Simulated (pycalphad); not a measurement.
An equivalent pycalphad script:

```python
from pycalphad import Database, equilibrium, calculate, variables as v
import numpy as np
db = Database('COST507.tdb')
comps = ['SN', 'ZN', 'VA']
phases = ['BCT_A5', 'HCP_ZN', 'LIQUID']
eq = equilibrium(db, comps, phases, {v.X('ZN'): 0.3645, v.T: np.arange(650, 299, -10), v.P: 101325, v.N: 1}, output=['HM', 'SM'])
```

All values are pycalphad results on the COST 507 light-alloy database (1999) (1 atm), not direct measurements. The database dates from 1999; later assessments differ in places, in temperatures and in the compounds included. Amounts are mole fractions of atoms.

Results at three of the temperatures:

```
T = 510.00 K, P = 101325 Pa, N = 1 mol of atoms
G = -26576 J/mol, H = 13134 J/mol, S = 77.86 J/(mol K)  (SER reference)
chemical potentials (J/mol): Sn -28717, Zn -22842
phase             fraction      x(Sn)      x(Zn)
LIQUID              0.8005     0.7937     0.2063
HCP_ZN              0.1995   0.000799     0.9992
```

```
T = 500.00 K, P = 101325 Pa, N = 1 mol of atoms
G = -25803 J/mol, H = 12533 J/mol, S = 76.67 J/(mol K)  (SER reference)
chemical potentials (J/mol): Sn -27820, Zn -22287
phase             fraction      x(Sn)      x(Zn)
LIQUID              0.7802     0.8143     0.1857
HCP_ZN              0.2198   0.000706     0.9993
```

```
T = 400.00 K, P = 101325 Pa, N = 1 mol of atoms
G = -19509 J/mol, H = 2787 J/mol, S = 55.74 J/(mol K)  (SER reference)
chemical potentials (J/mol): Sn -20916, Zn -17055
phase             fraction      x(Sn)      x(Zn)
BCT_A5              0.6379     0.9962     0.0038
HCP_ZN              0.3621   8.61e-05     0.9999
```

Changes of the phase set, refined by bisection:

```json
[
 {"T (K)": "570.9", "phases above": "LIQUID", "phases below": "HCP_ZN + LIQUID"},
 {"T (K)": "471.7", "phases above": "HCP_ZN + LIQUID", "phases below": "BCT_A5 + HCP_ZN"}
]
```

HCP_ZN is hcp (Zn); BCT_A5 is bct (Sn).
